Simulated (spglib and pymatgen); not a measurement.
**PrH3 in I4/mmm**

Space group I4/mmm (No. 139); a = b = 3.706 Å, c = 6.010 Å, α = β = γ = 90.00°

```
atom  site  symmetry       x       y       z
----  ----  --------  ------  ------  ------
Pr      2a     4/mmm  0.0000  0.0000  0.0000
H       4d      -4m2  0.0000  0.5000  0.2500
H       2b     4/mmm  0.0000  0.0000  0.5000
```

Describe the stacking of atomic layers parallel to (101) and the surface mesh of an ideal cut.

Surface mesh 3.706 Å × 3.987 Å, angle 117.7°, area 13.08 Å². The stacking repeats (up to a lateral shift) every 3.154 Å. Layers (atoms within 0.1 Å grouped), per mesh:

| layer | height (Å) | atoms | gap to next (Å) |
|---|---|---|---|
| 1 | 0.00 | H | 0.79 |
| 2 | 0.79 | Pr | 0.79 |
| 3 | 1.58 | H | 0.79 |
| 4 | 2.37 | H | 0.79 |

Coordinates from mp-981547 of the Materials Project (computed, not measured). By spglib and pymatgen, symprec 0.01 Å.
